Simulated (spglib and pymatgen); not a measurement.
Space group I4/m (No. 87); a = 5.743 Å, b = 5.743 Å, c = 8.776 Å, α = 90.00°, β = 90.00°, γ = 90.00°

```tsv
atom	site	symmetry	x	y	z
Ba	4d	-4..	0.0000	0.5000	0.2500
Cu	2a	4/m..	0.0000	0.0000	0.0000
Os	2b	4/m..	0.0000	0.0000	0.5000
O	4e	4..	0.0000	0.0000	0.2784
O	8h	m..	0.2457	0.2787	0.0000
```

All Ba atoms are moved by 0.15 Å along [110], the rest is kept.

Question: What space group results, and how do the sites split?

Answer: Monoclinic, point group m (order 2, from 8), Pearson symbol mS20. Sites in one of the equivalent settings:

Space group Cm (No. 8); a = 8.122 Å, b = 8.776 Å, c = 5.743 Å, α = γ = 90.00°, β = 135.00°

```json
[
 {"atom": "Ba", "site": "4b", "symmetry": "1", "x": "0.4815", "y": "0.2500", "z": "0.5000"},
 {"atom": "Cu", "site": "2a", "symmetry": "m", "x": "0.0000", "y": "0.0000", "z": "0.0000"},
 {"atom": "Os", "site": "2a", "symmetry": "m", "x": "0.0000", "y": "0.5000", "z": "0.0000"},
 {"atom": "O", "site": "4b", "symmetry": "1", "x": "0.0000", "y": "0.2784", "z": "0.0000"},
 {"atom": "O", "site": "2a", "symmetry": "m", "x": "0.2787", "y": "0.0000", "z": "0.0330"},
 {"atom": "O", "site": "2a", "symmetry": "m", "x": "0.2213", "y": "0.5000", "z": "0.9670"},
 {"atom": "O", "site": "2a", "symmetry": "m", "x": "0.2457", "y": "0.0000", "z": "0.5244"},
 {"atom": "O", "site": "2a", "symmetry": "m", "x": "0.2543", "y": "0.5000", "z": "0.4756"}
]
```

The structure is the DFT-relaxed one (GGA, GGA+U or r2SCAN) of Materials Project entry mp-1078741. By spglib and pymatgen, symprec 0.01 Å.
